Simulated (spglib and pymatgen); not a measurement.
**Li3AlF6: a form to analyse**

Space group Pna2₁ (No. 33); a = 9.400 Å, b = 8.152 Å, c = 4.833 Å, α = 90.00°, β = 90.00°, γ = 90.00°

```csv
atom,site,symmetry,x,y,z
Li,4a,1,0.1255,0.8525,0.4913
Li,4a,1,0.1062,0.4548,0.0055
Li,4a,1,0.1448,0.0475,0.9973
Al,4a,1,0.1280,0.2404,0.5001
F,4a,1,0.2370,0.2325,0.8054
F,4a,1,0.2248,0.0654,0.3597
F,4a,1,0.0233,0.2437,0.1882
F,4a,1,0.0281,0.4039,0.6505
F,4a,1,0.2463,0.3824,0.3249
F,4a,1,0.0113,0.0902,0.6700
```

**Question.** Treat the ions as point charges Li +1, Al +3, F -1: what are the Madelung potentials and the lattice sum per formula unit?

**Answer.** Ewald energy -108.51 eV per Li3AlF6 (-10470 kJ/mol). Potentials: Li (4a at 0.126, 0.853, 0.491) -13.41 V, Li (4a at 0.106, 0.455, 0.005) -13.50 V, Li (4a at 0.145, 0.048, 0.997) -12.97 V, Al (4a) -31.70 V, F (4a at 0.237, 0.232, 0.805) 13.69 V, F (4a at 0.225, 0.065, 0.360) 13.78 V, F (4a at 0.023, 0.244, 0.188) 13.69 V, F (4a at 0.028, 0.404, 0.651) 13.37 V, F (4a at 0.246, 0.382, 0.325) 13.69 V, F (4a at 0.011, 0.090, 0.670) 13.81 V (zero of potential: the cell average). This is the point-charge term alone, without repulsion, polarisation or covalency.

The structure is the DFT-relaxed one (GGA, GGA+U or r2SCAN) of Materials Project entry mp-556020. Worked out with spglib and pymatgen to 0.01 Å.
